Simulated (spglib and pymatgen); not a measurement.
Space group Pnma (No. 62); a = 6.2746 Å, b = 3.6786 Å, c = 7.0909 Å, α = β = γ = 90.00°

```tsv
atom	site	symmetry	x	y	z
Hf	4c	.m.	0.0186	0.2500	0.1834
Ni	4c	.m.	0.1561	0.2500	0.5684
P	4c	.m.	0.2212	0.7500	0.3890
```

The cell is strained by -3 % along [001]; perpendicular directions and fractional coordinates are kept.

Task: Give the symmetry of the changed crystal and its independent sites.

Result: Orthorhombic, point group mmm (order 8, from 8), Pearson symbol oP12. Sites in one of the equivalent settings:

Space group Pnma (No. 62); a = 6.275 Å, b = 3.679 Å, c = 6.878 Å, α = β = γ = 90.00°

| atom | site | symmetry | x | y | z |
|---|---|---|---|---|---|
| Hf | 4c | .m. | 0.0186 | 0.2500 | 0.1834 |
| Ni | 4c | .m. | 0.1561 | 0.2500 | 0.5684 |
| P | 4c | .m. | 0.2212 | 0.7500 | 0.3890 |

Structure: Materials Project mp-1102032, relaxed with DFT. By spglib and pymatgen, symprec 0.01 Å.
